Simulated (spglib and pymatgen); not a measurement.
```cif
data_Ag8Rb16S32V8
_chemical_formula_sum 'Rb16 V8 Ag8 S32'
_space_group_name_H-M_alt 'Fddd :1'
_space_group_IT_number 70
_space_group_name_Hall 'F 2 2 -1d'
_cell_length_a 5.85069
_cell_length_b 13.74097
_cell_length_c 23.73110
_cell_angle_alpha 90.000
_cell_angle_beta 90.000
_cell_angle_gamma 90.000
loop_
_space_group_symop_operation_xyz
  'x, y, z'
  '-x, -y, z'
  'x, -y, -z'
  '-x, y, -z'
  '-x+1/4, -y+1/4, -z+1/4'
  'x+1/4, y+1/4, -z+1/4'
  '-x+1/4, y+1/4, z+1/4'
  'x+1/4, -y+1/4, z+1/4'
  'x, y+1/2, z+1/2'
  '-x, -y+1/2, z+1/2'
  'x, -y+1/2, -z+1/2'
  '-x, y+1/2, -z+1/2'
  '-x+1/4, -y+3/4, -z+3/4'
  'x+1/4, y+3/4, -z+3/4'
  '-x+1/4, y+3/4, z+3/4'
  'x+1/4, -y+3/4, z+3/4'
  'x+1/2, y, z+1/2'
  '-x+1/2, -y, z+1/2'
  'x+1/2, -y, -z+1/2'
  '-x+1/2, y, -z+1/2'
  '-x+3/4, -y+1/4, -z+3/4'
  'x+3/4, y+1/4, -z+3/4'
  '-x+3/4, y+1/4, z+3/4'
  'x+3/4, -y+1/4, z+3/4'
  'x+1/2, y+1/2, z'
  '-x+1/2, -y+1/2, z'
  'x+1/2, -y+1/2, -z'
  '-x+1/2, y+1/2, -z'
  '-x+3/4, -y+3/4, -z+1/4'
  'x+3/4, y+3/4, -z+1/4'
  '-x+3/4, y+3/4, z+1/4'
  'x+3/4, -y+3/4, z+1/4'
loop_
_atom_site_label
_atom_site_type_symbol
_atom_site_symmetry_multiplicity
_atom_site_Wyckoff_symbol
_atom_site_fract_x
_atom_site_fract_y
_atom_site_fract_z
_atom_site_occupancy
Rb1 Rb 16 g 0.00000 0.00000 0.17920 1
V1 V 8 a 0.00000 0.00000 0.00000 1
Ag1 Ag 8 b 0.50000 0.50000 0.50000 1
S1 S 32 h 0.04718 0.15467 0.30425 1
```

How many optical modes are there at Γ, of which symmetry, and which show in IR and Raman spectra?

Point group mmm, 16 atoms in the primitive cell, 48 modes. Γ = 4Ag + 6B1g + 7B2g + 7B3g + 4Au + 6B1u + 7B2u + 7B3u. Acoustic: B1u + B2u + B3u. IR active: 5B1u + 6B2u + 6B3u. Raman active: 4Ag + 6B1g + 7B2g + 7B3g. Silent: 4Au. (Labels as in phonopy's character tables, standard setting.)

Can this crystal be polar, piezoelectric or chiral, and how many independent tensor components has it?


* **Point group**: mmm
* **Centre of inversion**: yes
* **Chiral (Sohncke) group**: no
* **Spontaneous polarisation**: forbidden
* **Dielectric tensor**: 3 independent; non-zero ε11, ε22, ε33
* **Piezoelectric tensor**: all zero
* **Elastic tensor**: 9 independent; non-zero C11, C12, C13, C22, C23, C33, C44, C55, C66

(Cartesian frame: a along x, b in the xy plane; Voigt indices.)

Coordinates from mp-8901 of the Materials Project (computed, not measured). Worked out with spglib and pymatgen to 0.01 Å.
